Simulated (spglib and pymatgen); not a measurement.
Film: CuAgO2, Pmmm (No. 47), a = 2.8164 Å, b = 3.3539 Å, c = 5.4042 Å, α = β = γ = 90.00°.

Substrate: TiO2, P4₂/mnm (No. 136), a = b = 4.5998 Å, c = 2.9592 Å, α = β = γ = 90.00°; face (110).

Problem. Find a small coincidence cell for low-index faces of CuAgO2 on TiO2 (110), and its misfit.

Solution. Several could match; the one computed here: lattice matching after Zur and McGill, cells up to 250 Å², about 3 % in length and 1 % in angle, strain as put on the film; geometry alone, chemistry at the interface ignored.

```
film face  film meshes  substrate meshes  area (Å²)  side 1 (Å)  side 2 (Å)  angle (°)  strain 1 (%)  strain 2 (%)
---------  -----------  ----------------  ---------  ----------  ----------  ---------  ------------  ------------
(100)               12                11      211.8       13.34       16.16       79.1          -0.5          -2.4
(010)               14                11      211.8       13.51       15.75       84.5          -1.5          +0.9
(001)               16                 8      154.0       13.01       13.51       61.2          -0.8          +3.0
(110)             none                 –          –           –           –          –             –             –
```

TiO2: Coordinates from mp-2657 of the Materials Project (computed, not measured).

The structure is the DFT-relaxed one (GGA, GGA+U or r2SCAN) of Materials Project entry mp-996975. Analysis: spglib and pymatgen, 0.01 Å.
